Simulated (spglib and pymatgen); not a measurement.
NaFeH8(NF3)2 structure problem

A powder of NaFeH8(NF3)2 is cubic.

Simulated powder pattern, Co Kα, λ = 1.79026 Å (kinematic, ideal powder, no thermal factors, no anomalous dispersion; the 18 strongest lines at most, above 1 %, up to 2θ = 90°):

```tsv
2θ (°)	I/Imax (%)
20.77	88
24.02	100
34.23	74
40.38	9.0
42.26	13
49.19	85
55.46	43
61.29	16
65.46	19
72.12	42
75.99	9.0
77.26	19
82.31	12
86.05	1.5
```

Problem. Assign Miller indices and find the cell.

Solution. With 1/d² = (h² + k² + l²)/a², the values of sin²θ stand in the ratios 3 : 4 : 8 : 11 : 12 : 16 : 20 : 24 : 27 : 32 : 35 : 36 : 40 : 43. Centring F, a = 8.603 Å, b = 8.603 Å, c = 8.603 Å, α = 90.00°, β = 90.00°, γ = 90.00°. Lines: 20.77° (111), 24.02° (200), 34.23° (220), 40.38° (311), 42.26° (222), 49.19° (400), 55.46° (420), 61.29° (422), 65.46° (511)+(333), 72.12° (440), 75.99° (531), 77.26° (442)+(600), 82.31° (620), 86.05° (533). The structure behind the pattern has space group Fm-3m (No. 225); the lines alone need not fix it.

The structure is the DFT-relaxed one (GGA, GGA+U or r2SCAN) of Materials Project entry mp-1105542. Worked out with spglib and pymatgen to 0.01 Å.
